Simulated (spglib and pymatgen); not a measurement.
Simulated powder pattern, Fe Kα, λ = 1.93735 Å (kinematic, ideal powder, no thermal factors, no anomalous dispersion; the 14 strongest lines at most, above 1 %, up to 2θ = 90°):

```tsv
2θ (°)	I/Imax (%)
15.90	40
16.17	74
23.33	29
42.06	54
42.34	34
47.78	98
49.01	32
49.15	100
49.92	23
51.08	49
53.58	47
54.25	26
58.69	42
69.37	33
```

### Question
Pick the candidate that matches the pattern.
(A) MoSeS, P-3m1 (No. 164), a = b = 3.2525 Å, c = 13.6173 Å, α = β = 90.00°, γ = 120.00°
(B) Pb4SeS3, R-3m, hexagonal axes (No. 166), a = b = 4.2607 Å, c = 41.7501 Å, α = β = 90.00°, γ = 120.00°
(C) Nb5(SeS)2, C2/m (No. 12), a = 13.7900 Å, b = 3.4045 Å, c = 9.5815 Å, α = γ = 90.00°, β = 133.02°
(D) Sn2SeS, Pmc2₁ (No. 26), a = 4.0385 Å, b = 4.6518 Å, c = 11.4896 Å, α = β = γ = 90.00°

### Answer
C, Nb5(SeS)2, C2/m (No. 12), a = 13.7900 Å, b = 3.4045 Å, c = 9.5815 Å, α = γ = 90.00°, β = 133.02°

Other candidates: Sn2SeS, DFT-relaxed, Materials Project mp-1218960; Pb4SeS3, DFT-relaxed, Materials Project mp-1219960; MoSeS, DFT-relaxed, Materials Project mp-1221404.

Coordinates from mp-1220382 of the Materials Project (computed, not measured). (spglib and pymatgen; tolerance 0.01 Å.)
